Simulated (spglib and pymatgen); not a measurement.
Simulated powder pattern, Cu Kα1, λ = 1.54056 Å (kinematic, ideal powder, no thermal factors, no anomalous dispersion; the 14 strongest lines at most, above 1 %, up to 2θ = 90°):

| 2θ (°) | I/Imax (%) |
|---|---|
| 13.93 | 100 |
| 28.07 | 7.2 |
| 30.85 | 44 |
| 31.93 | 16 |
| 35.95 | 55 |
| 38.73 | 22 |
| 45.44 | 18 |
| 49.26 | 22 |
| 54.17 | 17 |
| 56.22 | 18 |
| 62.21 | 7.5 |
| 66.74 | 9.0 |
| 71.30 | 7.4 |
| 83.41 | 9.9 |

Task: Which structure gives this pattern?
A. TaS2, R-3m, hexagonal axes (No. 166), a = b = 3.3834 Å, c = 19.0542 Å, α = β = 90.00°, γ = 120.00°
B. TaS2, R3m, hexagonal axes (No. 160), a = b = 3.3376 Å, c = 18.9852 Å, α = β = 90.00°, γ = 120.00°
C. TaS2, P-3m1 (No. 164), a = b = 3.3829 Å, c = 6.1680 Å, α = β = 90.00°, γ = 120.00°
D. TaS2, Fmm2 (No. 42), a = 3.3435 Å, b = 22.8620 Å, c = 5.7915 Å, α = β = γ = 90.00°

Result: A, TaS2, R-3m, hexagonal axes (No. 166), a = b = 3.3834 Å, c = 19.0542 Å, α = β = 90.00°, γ = 120.00°

Other candidates: TaS2, DFT-relaxed, Materials Project mp-10014; TaS2, DFT-relaxed, Materials Project mp-1411; TaS2, DFT-relaxed, Materials Project mp-1690.

The structure is the DFT-relaxed one (GGA, GGA+U or r2SCAN) of Materials Project entry mp-555037. (spglib and pymatgen; tolerance 0.01 Å.)
